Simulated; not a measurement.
Computed with PBE0-D3(BJ)/def2-SVP. No frequencies were computed at this level.

Input for the program:
```yaml
crystal:
  periodic: [false, false, false]
  atoms:
    - { symbol: C, position_ang: [-2.829798, -0.685583, 0.532587] }
    - { symbol: C, position_ang: [-3.398782, 0.336742, -0.158216] }
    - { symbol: Al, position_ang: [-1.809457, 1.274977, -0.818447] }
    - { symbol: C, position_ang: [-0.530395, 0.011729, 0.028917] }
    - { symbol: C, position_ang: [0.890074, -0.112046, 0.094266] }
    - { symbol: C, position_ang: [1.796028, 0.742004, -0.483402] }
    - { symbol: C, position_ang: [3.135837, 0.380502, -0.259755] }
    - { symbol: C, position_ang: [3.251167, -0.749796, 0.487999] }
    - { symbol: S, position_ang: [1.726533, -1.399405, 0.93788] }
    - { symbol: C, position_ang: [-1.390378, -0.858645, 0.63123] }
    - { symbol: H, position_ang: [-3.425015, -1.432602, 1.051024] }
    - { symbol: H, position_ang: [-4.481593, 0.395945, -0.183414] }
    - { symbol: H, position_ang: [-1.49959, 2.519933, -1.675191] }
    - { symbol: H, position_ang: [1.476503, 1.602731, -1.050396] }
    - { symbol: H, position_ang: [3.979312, 0.932128, -0.635707] }
    - { symbol: H, position_ang: [4.144687, -1.248834, 0.80736] }
    - { symbol: H, position_ang: [-1.035127, -1.709778, 1.205633] }
basis:
  gaussian: { orbitals: def2-svp }
hamiltonian:
  xc: pbe0
  dispersion: d3bj
relax:
  max_steps: 150
```

Output:

```
Functional definition: PBE0
2067 factors; integrals over basis functions are off by at most 3.9e-4 eV
mean field evaluation 1: about -25797.7129 eV, gradient 7.2e1 eV
mean field evaluation 2: about -25784.9844 eV, gradient 9.8e1 eV
mean field evaluation 4: about -25811.9182 eV, gradient 1.0e1 eV
mean field evaluation 8: about -25812.2711 eV, gradient 3.0e-1 eV
mean field evaluation 16: about -25812.2714 eV, gradient 4.3e-4 eV
mean field -25812.27142824 eV, -948.5834788018 hartree, gradient 3.8e-5 eV, S^2 0.000000; 0 other end points of the search recorded, 0 dependent functions left out
reference -25812.27146446 eV, -948.5834801328 hartree; 42, 42 occupied and 141, 141 virtual orbitals, 2067 factors
relax step   1: F+E_penalty+E_count = -25812.77883431 eV  Δ(F+E_penalty+E_count) = +0.000e0 eV  max|allowed force component| = 6.952e-1 eV/Å  Δτ_max = 0.0000 Å  (32 SCF iters, accepted)
these checks for a lower state are left out or cut short: starts, cluster_reference, orbital_swaps, neighbouring_geometries, increment
2067 factors; integrals over basis functions are off by at most 4.0e-4 eV
mean field -25812.35495593 eV, -948.5865483878 hartree, gradient 1.5e-5 eV, S^2 0.000000; 0 other end points of the search recorded, 0 dependent functions left out
reference -25812.35499247 eV, -948.5865497307 hartree; 42, 42 occupied and 141, 141 virtual orbitals, 2067 factors
relax step   2: F+E_penalty+E_count = -25812.86189655 eV  Δ(F+E_penalty+E_count) = -8.306e-2 eV  max|allowed force component| = 3.932e-1 eV/Å  Δτ_max = 0.0565 Å  (34 SCF iters, accepted)
these checks for a lower state are left out or cut short: starts, cluster_reference, orbital_swaps, neighbouring_geometries, increment
2067 factors; integrals over basis functions are off by at most 4.0e-4 eV
mean field evaluation 32: about -25812.3654 eV, gradient 3.5e-4 eV
mean field -25812.36544988 eV, -948.5869340335 hartree, gradient 1.3e-5 eV, S^2 0.000000; 0 other end points of the search recorded, 0 dependent functions left out
reference -25812.36548655 eV, -948.5869353809 hartree; 42, 42 occupied and 141, 141 virtual orbitals, 2067 factors
relax step   3: F+E_penalty+E_count = -25812.87251722 eV  Δ(F+E_penalty+E_count) = -1.062e-2 eV  max|allowed force component| = 6.847e-2 eV/Å  Δτ_max = 0.0373 Å  (34 SCF iters, accepted)
these checks for a lower state are left out or cut short: starts, cluster_reference, orbital_swaps, neighbouring_geometries, increment
2067 factors; integrals over basis functions are off by at most 4.0e-4 eV
mean field -25812.36579883 eV, -948.5869468572 hartree, gradient 2.1e-5 eV, S^2 0.000000; 0 other end points of the search recorded, 0 dependent functions left out
reference -25812.36583551 eV, -948.5869482049 hartree; 42, 42 occupied and 141, 141 virtual orbitals, 2067 factors
relax step   4: F+E_penalty+E_count = -25812.87285432 eV  Δ(F+E_penalty+E_count) = -3.371e-4 eV  max|allowed force component| = 3.500e-2 eV/Å  Δτ_max = 0.0133 Å  (27 SCF iters, accepted)
these checks for a lower state are left out or cut short: starts, cluster_reference, orbital_swaps, neighbouring_geometries, increment
2067 factors; integrals over basis functions are off by at most 4.0e-4 eV
mean field -25812.36607874 eV, -948.5869571435 hartree, gradient 1.0e-5 eV, S^2 0.000000; 0 other end points of the search recorded, 0 dependent functions left out
reference -25812.36611541 eV, -948.5869584911 hartree; 42, 42 occupied and 141, 141 virtual orbitals, 2067 factors
relax step   5: F+E_penalty+E_count = -25812.87317982 eV  Δ(F+E_penalty+E_count) = -3.255e-4 eV  max|allowed force component| = 2.306e-2 eV/Å  Δτ_max = 0.0101 Å  (26 SCF iters, accepted)
these checks for a lower state are left out or cut short: starts, cluster_reference, orbital_swaps, neighbouring_geometries, increment
2067 factors; integrals over basis functions are off by at most 4.0e-4 eV
mean field -25812.36605393 eV, -948.5869562318 hartree, gradient 7.4e-5 eV, S^2 0.000000; 0 other end points of the search recorded, 0 dependent functions left out
reference -25812.36609059 eV, -948.5869575792 hartree; 42, 42 occupied and 141, 141 virtual orbitals, 2067 factors
relax step   6: F+E_penalty+E_count = -25812.87321755 eV  Δ(F+E_penalty+E_count) = -3.773e-5 eV  max|allowed force component| = 8.953e-3 eV/Å  Δτ_max = 0.0031 Å  (24 SCF iters, accepted)
2067 factors; integrals over basis functions are off by at most 4.0e-4 eV
mean field evaluation 64: about -25812.3661 eV, gradient 4.4e-3 eV
mean field -25812.36605393 eV, -948.5869562318 hartree, gradient 7.4e-5 eV, S^2 0.000000; 1 other end points of the search recorded, 0 dependent functions left out
reference -25812.36609059 eV, -948.5869575792 hartree; 42, 42 occupied and 141, 141 virtual orbitals, 2067 factors
Total energy: -25812.87325421 eV, -948.6055954985 hartree
Atom 0 at    -2.873820    -0.699966     0.541141 Å, force     0.008953    -0.000923    -0.000864 eV/Å
Atom 1 at    -3.376152     0.344513    -0.162275 Å, force     0.001052     0.002940    -0.001988 eV/Å
Atom 2 at    -1.776413     1.245424    -0.795081 Å, force    -0.001449     0.000209     0.001881 eV/Å
Atom 3 at    -0.547975    -0.042578     0.065529 Å, force     0.004539     0.000365    -0.001359 eV/Å
Atom 4 at     0.888895    -0.120335     0.099392 Å, force    -0.004176    -0.003734     0.005033 eV/Å
Atom 5 at     1.790170     0.748453    -0.492146 Å, force     0.003395    -0.000413    -0.001682 eV/Å
Atom 6 at     3.146781     0.398856    -0.274708 Å, force    -0.001502     0.000738    -0.001239 eV/Å
Atom 7 at     3.277676    -0.737121     0.482541 Å, force     0.000204     0.000078     0.001595 eV/Å
Atom 8 at     1.754184    -1.385242     0.934217 Å, force     0.000899     0.001773    -0.002133 eV/Å
Atom 9 at    -1.409643    -0.908345     0.663996 Å, force    -0.007077    -0.000531     0.000617 eV/Å
Atom 10 at    -3.518003    -1.432304     1.047007 Å, force    -0.002998    -0.000073     0.000803 eV/Å
Atom 11 at    -4.457312     0.477941    -0.238728 Å, force    -0.002312    -0.001254     0.000431 eV/Å
Atom 12 at    -1.489291     2.534024    -1.675471 Å, force     0.000765     0.000533    -0.000310 eV/Å
Atom 13 at     1.465627     1.616941    -1.068649 Å, force    -0.001769     0.000199    -0.000319 eV/Å
Atom 14 at     3.996159     0.962932    -0.661849 Å, force     0.000528     0.000152    -0.000393 eV/Å
Atom 15 at     4.196608    -1.228928     0.799579 Å, force     0.000789     0.000104     0.000125 eV/Å
Atom 16 at    -1.067484    -1.774263     1.247872 Å, force     0.000159    -0.000163    -0.000197 eV/Å
Dipole moment:     0.042982     0.053830    -0.036248 e Å
```

Cost: very roughly 2.2 core-minutes.
